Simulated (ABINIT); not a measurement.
**Input and output of a self-consistent single point for Rb₂TaF₇ (Pmmn, 20 atoms in the cell) (ABINIT)**

Method of the run: PBEsol, norm-conserving pseudopotentials (PseudoDojo nc-sr-04 PBEsol standard) (plane waves; ABINIT).

The input file:

```
# Rb2TaF7, PseudoDojo nc-sr-04 PBEsol standard
pp_dirpath "./"
pseudos "Rb.upf, Ta.upf, F.upf"
acell 10.7928721841 10.9137598540 19.3947524356
rprim
         1.0000000000    0.0000000000    0.0000000000
         0.0000000000    1.0000000000    0.0000000000
         0.0000000000    0.0000000000    1.0000000000
natom 20
ntypat 3
znucl 37 73 9
typat 1 1 1 1 2 2 3 3 3 3 3 3 3 3 3 3 3 3 3 3
xred
         0.0000000000    0.5000000000    0.3623900000
         0.5000000000    0.0000000000    0.6376100000
         0.0000000000    0.0000000000    0.9944000000
         0.5000000000    0.5000000000    0.0056000000
         0.0000000000    0.5000000000    0.7561400000
         0.5000000000    0.0000000000    0.2438600000
         0.7559600000    0.2839900000    0.7981700000
         0.2440400000    0.7160100000    0.7981700000
         0.2559600000    0.2160100000    0.2018300000
         0.7440400000    0.7839900000    0.2018300000
         0.7440400000    0.2160100000    0.2018300000
         0.2559600000    0.7839900000    0.2018300000
         0.2440400000    0.2839900000    0.7981700000
         0.7559600000    0.7160100000    0.7981700000
         0.0000000000    0.5000000000    0.9492100000
         0.5000000000    0.0000000000    0.0507900000
         0.0000000000    0.2969000000    0.6075300000
         0.0000000000    0.7031000000    0.6075300000
         0.5000000000    0.2031000000    0.3924700000
         0.5000000000    0.7969000000    0.3924700000
ecut 42
occopt 1
nband 84
kptopt 1
ngkpt 3 3 2
nshiftk 1
shiftk 0 0 0
nstep 50
tolvrs 1.0e-10
diemac 9
prtwf 0
prtden 0
enunit 2
```

Log, with long lists cut:

```
 Symmetries : space group Pm m n (# 59); Bravais oP (primitive ortho.)

 -outvars: echo values of preprocessed input variables --------
            acell      1.0792872184E+01  1.0913759854E+01  1.9394752436E+01 Bohr
           diemac      9.00000000E+00
             ecut      4.20000000E+01 Hartree
           enunit           2
              ixc     -116133
         kptrlatt        3    0    0      0    3    0      0    0    2
          kptrlen      3.23786166E+01
            natom          20
            nband          84
            ngfft          64      64     120
             nkpt           8
            nstep          50
             nsym           8
           ntypat           3
          spgroup          59
           tolvrs      1.00000000E-10
            typat      1  1  1  1  2  2  3  3  3  3  3  3  3  3  3  3  3  3  3  3
             xred      0.0000000000E+00  5.0000000000E-01  3.6239000000E-01
                       5.0000000000E-01  0.0000000000E+00  6.3761000000E-01
                       0.0000000000E+00  0.0000000000E+00  9.9440000000E-01
                       5.0000000000E-01  5.0000000000E-01  5.6000000000E-03
   [... 16 lines left out ...]
            znucl       37.00000   73.00000    9.00000

== DATASET  1 ==================================================================

 Real(R)+Recip(G) space primitive vectors, cartesian coordinates (Bohr,Bohr^-1):
 R(1)= 10.7928722  0.0000000  0.0000000  G(1)=  0.0926537  0.0000000  0.0000000
 R(2)=  0.0000000 10.9137599  0.0000000  G(2)=  0.0000000  0.0916275  0.0000000
 R(3)=  0.0000000  0.0000000 19.3947524  G(3)=  0.0000000  0.0000000  0.0515603
 Unit cell volume ucvol=  2.2845237E+03 bohr^3
 Angles (23,13,12)=  9.00000000E+01  9.00000000E+01  9.00000000E+01 degrees

 getcut: wavevector=  0.0000  0.0000  0.0000  ngfft=  64  64 120
         ecut(hartree)=     42.000   => boxcut(ratio)=   2.01009

12 -116133 2 -1 2280                          pspcod,pspxc,lmax,lloc,mmax
     nproj     2     2     2     0

12 -116133 3 -1 1432                          pspcod,pspxc,lmax,lloc,mmax
     nproj     2     2     2     2

12 -116133 2 -1 832                           pspcod,pspxc,lmax,lloc,mmax
     nproj     2     2     1     0

   3.99883345E+04                                ecore*ucvol(ha*bohr**3)

_setup2: Arith. and geom. avg. npw (full set) are   29696.056   29696.047

--- !BeginCycle
solver: {iscf: 7, nstep: 50, nline: 4, wfoptalg: 0, }
tolerances: {tolvrs: 1.00E-10, }
...

     iter   Etot(hartree)      deltaE(h)  residm     vres2
 ETOT  1  -581.01782812477    -5.810E+02 2.592E-01 1.389E+03
 ETOT  2  -583.31152602344    -2.294E+00 3.706E-02 2.808E+02
 ETOT  3  -583.32529565990    -1.377E-02 5.384E-02 1.317E+02
 ETOT  4  -583.32021226551     5.083E-03 3.375E-02 6.290E+01
 ETOT  5  -583.33264285606    -1.243E-02 1.215E-02 2.607E+00
 ETOT  6  -583.33278797765    -1.451E-04 1.188E-02 7.286E-01
 ETOT  7  -583.33280077378    -1.280E-05 9.386E-03 1.373E-01
 ETOT  8  -583.33280661980    -5.846E-06 2.057E-03 6.219E-02
 ETOT  9  -583.33280930888    -2.689E-06 8.375E-03 3.044E-03
 ETOT 10  -583.33280936908    -6.020E-08 6.713E-03 4.859E-04
 ETOT 11  -583.33280937460    -5.524E-09 5.656E-03 4.391E-05
 ETOT 12  -583.33280937559    -9.910E-10 1.766E-03 5.794E-06
 ETOT 13  -583.33280937701    -1.423E-09 7.707E-04 8.847E-07
 ETOT 14  -583.33280937711    -9.265E-11 4.683E-04 2.643E-08
 ETOT 15  -583.33280937711    -5.457E-12 1.750E-03 7.509E-09
 ETOT 16  -583.33280937705     6.025E-11 2.017E-03 1.831E-09
 ETOT 17  -583.33280937707    -2.080E-11 5.492E-03 1.097E-10
 ETOT 18  -583.33280937714    -6.673E-11 2.559E-03 6.548E-12

 At SCF step   18       vres2   =  6.55E-12 < tolvrs=  1.00E-10 =>converged.

 Cartesian components of stress tensor (hartree/bohr^3)
  sigma(1 1)= -1.44716162E-04  sigma(3 2)=  0.00000000E+00
  sigma(2 2)= -1.63689504E-04  sigma(3 1)=  0.00000000E+00
  sigma(3 3)= -1.54098219E-04  sigma(2 1)=  0.00000000E+00

 ----iterations are completed or convergence reached----

 reduced coordinates (array xred) for   20 atoms
       0.000000000000      0.500000000000      0.362390000000
       0.500000000000      0.000000000000      0.637610000000
       0.000000000000      0.000000000000      0.994400000000
   [... 17 lines left out ...]
 cartesian forces (eV/Angstrom) at end:
    1     -0.00000000000000    -0.00000000000000     0.05541548130965
    2     -0.00000000000000    -0.00000000000000    -0.05541548130965
    3     -0.00000000000000    -0.00000000000000    -0.01164784497527
   [... 17 lines left out ...]
 frms,max,avg= 3.4231869E-01 6.3930696E-01   0.000E+00  0.000E+00  0.000E+00 e/A
 length scales= 10.792872184100 10.913759854000 19.394752435600 bohr
              =  5.711341975051  5.775312974761 10.263260955165 angstroms
 Fermi (or HOMO) energy (hartree) =  -0.04613   Average Vxc (hartree)=  -0.32922
 Eigenvalues (hartree) for nkpt=   8  k points:
 kpt#   1, nband= 84, wtk=  0.05556, kpt=  0.0000  0.0000  0.0000 (reduced coord)
  -2.48504   -2.48504   -1.26446   -1.26446   -1.26340   -1.26339   -1.26081   -1.26081
  -0.86078   -0.85870   -0.85612   -0.85214   -0.81230   -0.80793   -0.79301   -0.79293
  -0.77951   -0.77874   -0.77740   -0.77710   -0.77529   -0.77509   -0.77101   -0.77047
  -0.75992   -0.75892   -0.28642   -0.28599   -0.28223   -0.28052   -0.28049   -0.27860
  -0.27781   -0.27766   -0.27743   -0.27458   -0.27018   -0.26928   -0.18554   -0.18192
  -0.18029   -0.17951   -0.17558   -0.17522   -0.17477   -0.17262   -0.16917   -0.16631
  -0.16523   -0.16260   -0.12608   -0.12495   -0.12483   -0.12323   -0.12311   -0.12104
  -0.11250   -0.10913   -0.10509   -0.10244   -0.09960   -0.09923   -0.09908   -0.09664
  -0.08424   -0.08407   -0.08365   -0.08360   -0.08143   -0.07356   -0.07142   -0.06958
  -0.06250   -0.05997   -0.05909   -0.05822   -0.05116   -0.05074   -0.04854   -0.04613
   0.17719    0.17741    0.18474    0.19557
 prteigrs : prtvol=0 or 1, do not print more k-points.

 Fermi (or HOMO) energy (eV) =  -1.25539   Average Vxc (eV)=  -8.95861
 Eigenvalues (   eV  ) for nkpt=   8  k points:
 kpt#   1, nband= 84, wtk=  0.05556, kpt=  0.0000  0.0000  0.0000 (reduced coord)
 -67.62140  -67.62140  -34.40774  -34.40771  -34.37873  -34.37869  -34.30846  -34.30830
 -23.42302  -23.36630  -23.29628  -23.18785  -22.10376  -21.98497  -21.57890  -21.57673
 -21.21165  -21.19065  -21.15414  -21.14596  -21.09684  -21.09123  -20.98038  -20.96564
 -20.67852  -20.65135   -7.79388   -7.78225   -7.67982   -7.63333   -7.63259   -7.58097
  -7.55950   -7.55560   -7.54936   -7.47176   -7.35204   -7.32745   -5.04868   -4.95039
  -4.90591   -4.88464   -4.77778   -4.76792   -4.75568   -4.69715   -4.60327   -4.52540
  -4.49604   -4.42451   -3.43070   -3.40013   -3.39671   -3.35338   -3.34999   -3.29358
  -3.06129   -2.96959   -2.85958   -2.78750   -2.71014   -2.70014   -2.69600   -2.62980
  -2.29223   -2.28779   -2.27629   -2.27476   -2.21593   -2.00159   -1.94351   -1.89341
  -1.70067   -1.63193   -1.60802   -1.58435   -1.39214   -1.38081   -1.32080   -1.25539
   4.82171    4.82769    5.02690    5.32173
 prteigrs : prtvol=0 or 1, do not print more k-points.

--- !EnergyTerms
comment             : Components of total free energy in Hartree
kinetic             :  2.89449876706894E+02
hartree             :  2.14159102384232E+02
xc                  : -1.33662269922528E+02
Ewald energy        : -3.10774229653781E+02
psp_core            :  1.75040138606242E+01
local_psp           : -6.27938594022279E+02
non_local_psp       : -3.20707087303029E+01
total_energy        : -5.83332809377140E+02
total_energy_eV     : -1.58732929940936E+04
band_energy         : -6.99810644946729E+01
...

-Cartesian components of stress tensor (GPa)         [Pressure=  4.5358E+00 GPa]
- sigma(1 1)= -4.25769578E+00  sigma(3 2)=  0.00000000E+00
- sigma(2 2)= -4.81591067E+00  sigma(3 1)=  0.00000000E+00
- sigma(3 3)= -4.53372537E+00  sigma(2 1)=  0.00000000E+00

 Calculation completed.
```

The run converged in 18 iterations.

The starting cell comes from a database of computed structures (which also holds hypothetical and non-ambient phases and stackings), without a prior relaxation at this level. Its lattice was rescaled by a random factor within 2.5 % of one. With a pressure of about 5 GPa the cell is away from its equilibrium volume at this level.

Cost on one core of a shared machine: roughly 50 min.
